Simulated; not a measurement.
We look at the energy of the free SnO2(110) sheet (cell A) over SnO2 (rutile, P4₂/mnm). Reaction: 2 SnO2 (rutile) → cell A. A negative value means that the right-hand side lies lower. The value is per atom of the right-hand side.

Cell A: a sheet of composition Sn2O4 laid out as a (110) plane of SnO2 (rutile, P4₂/mnm), 6 atoms, rectangular cell of 3.24 × 6.83 Å (22.1 Å²), symmetry Pmmm within 0.02 Å, 2.6 Å thick under 16 Å of vacuum, in-plane vectors held at the crystal's; planes from bottom to top: O | Sn2O2 | O; all atoms within 0.5 Å of the crystal's sites, in a cell too small to show a reconstruction; a model cell; partly filled levels (a metallic host or states in the gap) with PBE; spin state with PBE: parallel moments, net moment 0.5 μB a cell, k-point mesh 9×5×1.
```yaml
crystal:
  lattice:
    - [3.23799, 0.00000, 0.00000]
    - [0.00000, 6.82705, 0.00000]
    - [0.00000, 0.00000, 18.64931]
  atoms:
    - { symbol: Sn, position: [0.50000, 0.25000, 0.50000] }
    - { symbol: Sn, position: [0.00000, 0.75000, 0.50000] }
    - { symbol: O, position: [0.50000, 0.56616, 0.50000] }
    - { symbol: O, position: [0.50000, 0.93384, 0.50000] }
    - { symbol: O, position: [0.00000, 0.25000, 0.43092] }
    - { symbol: O, position: [0.00000, 0.25000, 0.56908] }
```

Reference: SnO2 (rutile, P4₂/mnm), 6 atoms in the cell, the relaxed perfect crystal repeated, atoms not moved again, k-point mesh 9×5×9 on the run's own vectors.

Plane-wave PAW calculations with the program, its PAW set soft_1, cutoff 420 eV, 500 eV for r2SCAN. The structures are at rest with PBE, within the held lattices; other levels are single points on them. HSE06 runs on coarser k-point meshes, mended by the PBE difference between the two meshes. Some cells are metallic or hold partly filled levels, where a hybrid on a coarse mesh is less sure. Neutral cells; Fermi-Dirac smearing of at most 0.05 eV in the solids, energies taken to zero width. The lattices are those relaxed with PBE or held as stated, so at other levels the solids can be strained, which adds to the spread. A dispersion term (D3(BJ), or D4 for r2SCAN) was computed beside these levels and is taken off wherever the name lacks it. Space groups of crystals are read within 0.01 Å. Static lattices, no vibrational contributions. No structure search was made; lower ones may exist. Spin-orbit coupling is left out. No search over spin orders was made beyond those shown. The state moves with the level: A is free of partly filled levels with HSE06 but metallic or partly filled with PBE.

**Question.** What is the computed value (PBE)?

**Answer.** 652 meV/atom, for 2 SnO2 (rutile) → cell A.

**Question.** How does the value move with the functional?

**Answer.** 
| Method | value (meV/atom) | less PBE |
|---|---|---|
| r2SCAN | 811 | 159 |
| HSE06 | 798 | 146 |

The levels shown span 159 meV/atom, from PBE (652) to r2SCAN (811).
